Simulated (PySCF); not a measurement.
Here is a job for PySCF.
```python
from pyscf import gto, scf, dft, solvent

mol = gto.Mole()
mol.atom = '''
    C    -2.278895   -0.221329    0.064970
    C    -0.796042   -0.325215    0.007878
    O    -0.324737   -1.514907   -0.490961
    C     0.049513    0.754567    0.295968
    C     1.365908    0.804828    0.142400
    O     2.538306    0.816237    0.053452
    H    -2.697309   -1.216300    0.195955
    H    -2.590803    0.416491    0.888996
    H    -2.688139    0.192877   -0.860812
    H     0.637096   -1.540257   -0.453509
    H    -0.412302    1.659450    0.662146
'''
mol.basis = '6-31g'
mol.charge = 0
mol.spin = 1
mol.verbose = 3
mol.build()

mf = dft.UKS(mol)
mf.xc = 'b3lyp'
mf = mf.PCM()
mf.with_solvent.method = 'C-PCM'
mf.with_solvent.eps = 2.3741
mf.kernel()
```

### Question
Predict the HOMO energy from PySCF with B3LYP/6-31G, C-PCM(toluene).

### Answer
-3.57 eV

### Question
Predict the total energy from B3LYP/6-31G, C-PCM(toluene).

### Answer
-305.7017 Eh

### Question
Predict the nuclear repulsion energy from B3LYP/6-31G, C-PCM(toluene).

### Answer
210.5195 Eh

### Question
Predict the number of basis functions from B3LYP/6-31G, C-PCM(toluene).

### Answer
64

### Question
What is the computed dipole moment (B3LYP/6-31G, C-PCM(toluene))?

### Answer
1.70 D

### Question
What Mulliken (on the basis functions themselves) charges in atom order does B3LYP/6-31G, C-PCM(toluene) give?

### Answer
C1 -0.46, C2 0.27, O3 -0.61, C4 -0.15, C5 0.18, O6 -0.32, H7 0.16, H8 0.16, H9 0.16, H10 0.39, H11 0.21

These values belong to the state on which the SCF converged, which isn't shown to be the lowest.
